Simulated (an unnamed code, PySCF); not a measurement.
Noncovalent pair: CH5NSe (SMILES C[Se]N) (first 8 atoms) with CH4 (SMILES C); geometry from B3LYP-D3(BJ)/def2-TZVP, rigid monomers moved along the line of their centres of mass till N3···H13 is 3.90 Å.
(charge 0, multiplicity 1):
```tsv
atom	x (Å)	y (Å)	z (Å)
C	-1.5147	-0.5755	-0.8686
Se	-1.0160	-0.3729	1.0252
N	0.7173	-1.0390	1.0469
H	-1.4872	-1.6245	-1.1563
H	-2.5343	-0.2007	-0.9625
H	-0.8530	0.0149	-1.4988
H	0.7408	-2.0110	0.7644
H	1.3270	-0.4958	0.4482
C	0.3058	0.0926	5.6768
H	0.0474	1.1262	5.4485
H	0.8592	0.0555	6.6148
H	-0.6075	-0.4941	5.7708
H	0.9143	-0.3140	4.8704
```

Interaction energies are E(AB) − E(A) − E(B) at the monomers' geometry in the complex; basis-set methods are counterpoise corrected.

Frozen-core correlation. Filled d and f shells under p-block atoms count as core.

Run with the unnamed code (Gaussian basis) for Hartree–Fock, density functionals and correlated methods; PySCF for the dispersion terms. Values without a source in brackets are computed.

PBE/def2-TZVPPD gives -0.9 kJ/mol for the interaction energy.

Question: Predict the shift from PBE, with its sign, for: PBE-D3(BJ)/def2-TZVPPD, r2SCAN/def2-TZVPPD, PBE0/def2-TZVPPD, wB97M-V/def2-TZVPPD, MP2/aug-cc-pVDZ, CCSD(T)/aug-cc-pVDZ.

Answer: PBE-D3(BJ)/def2-TZVPPD -1.3; r2SCAN/def2-TZVPPD 0.2; PBE0/def2-TZVPPD 0.2; wB97M-V/def2-TZVPPD -0.7; MP2/aug-cc-pVDZ -0.7; CCSD(T)/aug-cc-pVDZ -0.7 kJ/mol. 2 of 6 lie above PBE; the widest gap is to PBE-D3(BJ)/def2-TZVPPD.

The unnamed code is a first-principles code.
